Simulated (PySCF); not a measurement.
Constitutional and geometric isomers with formula C2H5B. All species are isolated molecules in the gas phase. One relaxed conformer stands for each flexible species; it need not be the lowest. Strings in code marks are SMILES.

The numbers are results of PySCF with PBE-D3(BJ)/def2-TZVP // B3LYP-D3(BJ)/def2-TZVP, not measurements. Excitations are Tamm–Dancoff values on a coarser integration grid. The basis has no diffuse functions, so Rydberg states are missing or too high.

| species | T1 excitation (TDA) (eV) | S1–T1 gap (TDA) (eV) |
|---|---|---|
| `[H]/B=C/C` | 2.39 | 0.48 |
| `C=BC` | ? | 0.44 |
| `BC=C` | ? | 1.14 |
| `C1BC1` | 3.32 | 0.70 |

### Question
Some entries are withheld; supply them.

### Answer

- `C=BC`, T1 excitation (TDA) (eV): 3.01
- `BC=C`, T1 excitation (TDA) (eV): 3.59
